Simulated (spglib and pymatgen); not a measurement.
## MoF$_{6}$ in Im-3m

Space group Im-3m (No. 229); a = 6.335 Å, b = 6.335 Å, c = 6.335 Å, α = 90.00°, β = 90.00°, γ = 90.00°

```json
[
 {"atom": "Mo", "site": "2a", "symmetry": "m-3m", "x": "0.0000", "y": "0.0000", "z": "0.0000"},
 {"atom": "F", "site": "12e", "symmetry": "4m.m", "x": "0.0000", "y": "0.0000", "z": "0.2893"}
]
```

The cell is strained by -3 % along [010]; perpendicular directions and fractional coordinates are kept.

Problem. Give the symmetry of the changed crystal and its independent sites.

Solution. Tetragonal, point group 4/mmm (order 16, from 48), Pearson symbol tI14. Geometry alone; nothing is said of energy. Sites in one of the equivalent settings:

Space group I4/mmm (No. 139); a = b = 6.3347 Å, c = 6.1446 Å, α = β = γ = 90.00°

```
atom  site  symmetry       x       y       z
----  ----  --------  ------  ------  ------
Mo      2a     4/mmm  0.0000  0.0000  0.0000
F       8i      m2m.  0.0000  0.2893  0.0000
F       4e       4mm  0.0000  0.0000  0.2893
```

Coordinates from mp-558836 of the Materials Project (computed, not measured). By spglib and pymatgen, symprec 0.01 Å.
